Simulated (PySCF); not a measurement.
Gas-phase reaction: 2 AlCl3.H2O ⇌ 2 AlH2Cl + 2 ClO + Cl2

Computed with PySCF (xtb for GFN2) and rigid-rotor harmonic-oscillator thermochemistry at 1 bar. † marks an energy on the PBE0/def2-TZVP geometry and frequencies; other levels use their own. 6-31G* has spherical d functions here. Open shells (unrestricted): ClO (multiplicity 2, electronic degeneracy 4); the rest are closed-shell singlets. GFN2 has no spin-polarisation term. Spin-orbit splitting is ignored; it lowers the true energy and changes the entropy of ClO. B3LYP is the form with VWN-RPA correlation. Adducts (AlCl3.H2O) have no counterpoise correction, and HF, PBE, BLYP, B3LYP and PBE0 lack dispersion. AlCl3.H2O, AlH2Cl: computed as isolated molecules; such fragments, hydroxides, amides, oligomers or adducts are transient or little studied in the gas. The harmonic model lacks anharmonicity and excited electronic states, which grow with temperature; levels with a mode under 35 cm⁻¹ are left out. Soft modes under 120 cm⁻¹ make the harmonic entropy rough for AlCl3.H2O.

```
level               ΔE electronic, kJ  ΔH°(298 K), kJ  ΔS°(298 K), J/K  ΔG°(600 K), kJ
------------------  -----------------  --------------  ---------------  --------------
B3LYP/6-31G*                     1793            1728              434            1470
B3LYP/def2-TZVP†                 1775            1709              428            1455
GFN2-xTB                         1593            1539              377            1317
PBE/def2-SVP                     1863            1800              435            1541
PBE0/def2-SVP†                   1955            1890              428            1636
PBE0/def2-TZVP                   1841            1775              428            1522
r2SCAN/def2-TZVP†                1869            1804              428            1550
LDA/def2-TZVP†                   1919            1853              428            1599
ωB97M-V/def2-TZVP†               1888            1822              428            1569
ωB97X-V/def2-TZVP†               1866            1800              428            1546
```
ΔH° is lowest at GFN2-xTB and highest at PBE0/def2-SVP†. No reference value is set beside these.
